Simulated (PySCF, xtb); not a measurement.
Pb(I)(NH2) (H₂INPb), SMILES [NH2][Pb][I] (connectivity only; charge and spin as stated), neutral, multiplicity 1.

GFN2-xTB in xtb at its own geometry gives an orbital gap of 3.08 eV and a dipole moment of 8.08 D.

Geometry optimised at PBE-D3(BJ)/def2-SVP. The def2 effective core potentials stand for the cores of I, Pb; spin–orbit coupling is left out. One conformer was computed; it need not be the lowest.

Question: What does ωB97X/def2-TZVPD (PySCF) give? (Estimate from the structure and the level; the computed values follow.)

Answer: gap 8.39 eV (levels -9.13 and -0.74 eV), dipole 4.29 D.
